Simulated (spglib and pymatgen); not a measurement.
Space group P6₃/mmc (No. 194); a = 7.3479 Å, b = 7.3479 Å, c = 5.6498 Å, α = 90.00°, β = 90.00°, γ = 120.00°

```tsv
atom	site	symmetry	x	y	z
Ba	2c	-6m2	0.3333	0.6667	0.2500
Sn	6h	mm2	0.2732	0.1366	0.2500
```

All Ba atoms are moved by 0.15 Å along [100], the rest is kept.

Q: Which space group has the crystal after this change?

A: Orthorhombic, point group mm2 (order 4, from 24), Pearson symbol oS16. Geometry alone; nothing is said of energy. Sites in one of the equivalent settings:

Space group Ama2 (No. 40); a = 5.650 Å, b = 12.727 Å, c = 7.348 Å, α = 90.00°, β = 90.00°, γ = 90.00°

```tsv
atom	site	symmetry	x	y	z
Ba	4b	m..	0.2500	0.1667	0.5204
Sn	4b	m..	0.7500	0.0683	0.2049
Sn	4b	m..	0.2500	0.4317	0.2951
Sn	4b	m..	0.2500	0.1366	0.0000
```

Structure: Materials Project mp-7759, relaxed with DFT. By spglib and pymatgen, symprec 0.01 Å.
